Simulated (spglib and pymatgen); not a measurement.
Simulated powder pattern, Cu Kα, λ = 1.54184 Å (kinematic, ideal powder, no thermal factors, no anomalous dispersion; the 14 strongest lines at most, above 1 %, up to 2θ = 90°):

| 2θ (°) | I/Imax (%) |
|---|---|
| 23.89 | 9.7 |
| 25.09 | 30 |
| 32.71 | 100 |
| 38.62 | 94 |
| 42.75 | 33 |
| 45.93 | 11 |
| 51.49 | 28 |
| 54.24 | 8.7 |
| 58.96 | 13 |
| 66.18 | 26 |
| 66.95 | 12 |
| 69.89 | 17 |
| 72.73 | 14 |
| 82.82 | 11 |

Problem. To which candidate does the pattern belong?
A. DyAgSn, P6₃mc (No. 186), a = b = 4.6948 Å, c = 7.4114 Å, α = β = 90.00°, γ = 120.00°
B. DySnAu, P6₃mc (No. 186), a = b = 4.6622 Å, c = 7.4492 Å, α = β = 90.00°, γ = 120.00°
C. Dy2Ni2Sn, Immm (No. 71), a = 4.2558 Å, b = 5.6008 Å, c = 8.2229 Å, α = β = γ = 90.00°
D. DyCuSn, P6₃mc (No. 186), a = b = 4.5026 Å, c = 7.2734 Å, α = β = 90.00°, γ = 120.00°

Solution. B, DySnAu, P6₃mc (No. 186), a = b = 4.6622 Å, c = 7.4492 Å, α = β = 90.00°, γ = 120.00°

Other candidates: DyCuSn, DFT-relaxed, Materials Project mp-22188; Dy2Ni2Sn, DFT-relaxed, Materials Project mp-1207036; DyAgSn, DFT-relaxed, Materials Project mp-21198.

Structure: Materials Project mp-31414, relaxed with DFT. (spglib and pymatgen; tolerance 0.01 Å.)
